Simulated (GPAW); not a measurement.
How far to go with the k-point mesh at a smearing width of 0.05 eV: Sr (Fm-3m, 1 atom in the cell)

```
CELL_PARAMETERS angstrom
      0.00000     3.03088     3.03088
      3.03088     0.00000     3.03088
      3.03088     3.03088     0.00000
ATOMIC_POSITIONS crystal
  Sr 0.00000 0.00000 0.00000
```

Computed with PBE, GPAW PAW datasets PBE (gpaw-data 1.0.1) (plane waves; GPAW).

Base settings: mode = pw; ecut = 600 eV; xc = PBE; kpts = 7 7 7; mesh shift (steps) = 0 0 0; occupations.name = fermi-dirac; occupations.width = 0.1 eV; nbands = -7; convergence.forces = 0.001 eV/Å; symmetry.symmorphic = false.

In this ladder: occupations.width = 0.05 eV.

The second cell is the first with its lattice scaled by 0.98.

The count of work is k-points × plane waves × bands × iterations; it is no time. 

The starting cell has typed, rounded lattice constants, without a prior relaxation at this level. Its lattice was rescaled by up to half a per cent.

| kpts | free energy less the last step's (meV/atom) | energy of the compressed cell less the first (meV/atom) | pressure (GPa) | count of work / last |
|---|---|---|---|---|
| 3 3 3 | 92.30 | 20.22 | 0.48 | 0.012 |
| 4 4 4 | -42.03 | 8.95 | 0.09 | 0.024 |
| 5 5 5 | -9.31 | 2.96 | -0.25 | 0.030 |
| 6 6 6 | 20.85 | 5.71 | -0.10 | 0.053 |
| 7 7 7 | -3.11 | 5.73 | -0.09 | 0.061 |
| 9 9 9 | 2.89 | 5.18 | -0.13 | 0.11 |
| 10 10 10 | 0.04 | 5.36 | -0.12 | 0.14 |
| 13 13 13 | 0.03 | 5.28 | -0.13 | 0.26 |
| 15 15 15 | 0.15 | 5.26 | -0.13 | 0.37 |
| 18 18 18 | 0.00 | 5.27 | -0.13 | 0.59 |
| 22 22 22 | 0.00 | 5.26 | -0.13 | 1.0 |

Coarsest kpts that holds the energy of the compressed cell less the first within 2 meV/atom of the last step, with all finer ones: 6 6 6, at 0.053 of the last step's count of work; the step before is off by 2.3 meV/atom.

Coarsest kpts that holds the free energy within 0.5 meV/atom of the last step, with all finer ones: 10 10 10, at 0.14 of the last step's count of work; the step before is off by 2.9 meV/atom.

Coarsest kpts that holds the pressure within 0.1 GPa of the last step, with all finer ones: 6 6 6, at 0.053 of the last step's count of work; the step before is off by 0.12 GPa.

The energy difference between the two cells stays within 1 meV/atom of the last step's from 6 6 6 on, the total only from 10 10 10 on: much of the error is common to both cells and cancels.
